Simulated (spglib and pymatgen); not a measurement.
The cell below is in an arbitrary setting: basis, origin, orientation and order of atoms are not standard.

```
BaBr2
1.0
    4.61430     0.66873   -12.19219
    2.77595     8.32801    -4.19457
    7.94538    -2.92424   -11.12857
Ba Br
4 8
Direct
  0.49278   0.20709   0.54723
  0.52642   0.44027   0.78041
  0.03088   0.93581   0.77595
  0.99724   0.70263   0.54277
  0.01256   0.99941   0.33955
  0.69980   0.71433   0.05447
  0.51110   0.14349   0.98363
  0.87640   0.37603   0.71617
  0.72586   0.28611   0.12625
  0.79780   0.85679   0.19693
  0.82386   0.42857   0.26871
  0.64726   0.76687   0.60701
```

Determine the space group and list the independent atoms.

Orthorhombic, point group mmm, Pearson symbol oP12; the primitive cell holds 12 atoms. Sites, in one of the equivalent choices of origin:

Space group Pnma (No. 62); a = 8.338 Å, b = 5.014 Å, c = 10.043 Å, α = β = γ = 90.00°

```csv
atom,site,symmetry,x,y,z
Ba,4c,.m.,0.2478,0.2500,0.8834
Br,4c,.m.,0.0263,0.2500,0.1692
Br,4c,.m.,0.1433,0.2500,0.5713
```

Coordinates from mp-27456 of the Materials Project (computed, not measured). Analysis: spglib and pymatgen, 0.01 Å.
